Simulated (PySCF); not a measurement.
Gas-phase reaction: 4 BCl₂ + B₂H₆ → 4 BHCl₂ + 2 BH

Method: PySCF energies plus ideal-gas RRHO corrections (1 bar). † marks an energy on the PBE0/def2-TZVP geometry and frequencies. CCSD(T) freezes the core. Open shells (unrestricted): BCl₂ (multiplicity 2); the rest are closed-shell singlets. CCSD(T) isn't extrapolated to the basis-set limit.

```csv
level,"ΔH°(298 K), kJ"
BLYP/def2-TZVP†,?
CCSD(T)/def2-TZVPP†,-50
HF/def2-TZVP†,15
PBE0/def2-QZVP†,?
PBE0/def2-SVP†,86
```

Question: Fill in the missing entries.

Answer: 
- BLYP/def2-TZVP†, ΔH°(298 K), kJ: 24
- PBE0/def2-QZVP†, ΔH°(298 K), kJ: 88
